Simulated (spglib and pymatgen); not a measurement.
```cif
data_Fe8Yb4
_chemical_formula_sum 'Yb4 Fe8'
_space_group_name_H-M_alt 'P63/mmc'
_space_group_IT_number 194
_space_group_name_Hall '-P 6c 2c'
_cell_length_a 5.07048
_cell_length_b 5.07048
_cell_length_c 8.27955
_cell_angle_alpha 90.000
_cell_angle_beta 90.000
_cell_angle_gamma 120.000
loop_
_atom_site_label
_atom_site_type_symbol
_atom_site_symmetry_multiplicity
_atom_site_Wyckoff_symbol
_atom_site_fract_x
_atom_site_fract_y
_atom_site_fract_z
_atom_site_occupancy
Yb1 Yb 4 f 0.33333 0.66667 0.06417 1
Fe1 Fe 2 a 0.00000 0.00000 0.00000 1
Fe2 Fe 6 h 0.32852 0.16426 0.25000 1
```

Q: What layers does a cut along (110) meet, and what is the surface unit cell?

A: Surface mesh 8.280 Å × 8.782 Å, angle 90.0°, area 72.71 Å². The stacking repeats (up to a lateral shift) every 2.535 Å. Layers (atoms within 0.1 Å grouped), per mesh:

| layer | height (Å) | atoms | gap to next (Å) |
|---|---|---|---|
| 1 | 0.00 | Fe4 Yb4 | 1.27 |
| 2 | 1.27 | Fe4 | 1.27 |

The structure is the DFT-relaxed one (GGA, GGA+U or r2SCAN) of Materials Project entry mp-1103467. Worked out with spglib and pymatgen to 0.01 Å.
